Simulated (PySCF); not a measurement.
Gas-phase reaction: 2 AlH₃.NH₃ + AlH → 2 NH₂ + 3 AlH₃

Method: PySCF energies plus ideal-gas RRHO corrections (1 bar). † marks an energy on the PBE0/def2-TZVP geometry and frequencies; other levels use their own. 6-31G* has spherical d functions here. Open shells (unrestricted): NH₂ (multiplicity 2); the rest are closed-shell singlets. B3LYP is the form with VWN-RPA correlation. Adducts (AlH₃.NH₃) have no counterpoise correction, and HF, PBE, BLYP, B3LYP and PBE0 lack dispersion. AlH₃.NH₃, AlH₃: computed as isolated molecules; such fragments, hydroxides, amides, oligomers or adducts are transient or little studied in the gas.

B3LYP/6-31G* gives ΔH°(298 K) = 547 kJ.

What do PBE/def2-SVP, PBE0/def2-QZVP†, PBE0/def2-TZVP give?

PBE/def2-SVP: 606 kJ; PBE0/def2-QZVP†: 555 kJ; PBE0/def2-TZVP: 558 kJ. For scale, ΔH°(298 K) is 547 kJ at this level, 575 kJ at ωB97M-V/def2-TZVP†, and runs from 374 to 707 kJ over the 20 levels computed († marks an energy on the PBE0/def2-TZVP geometry).
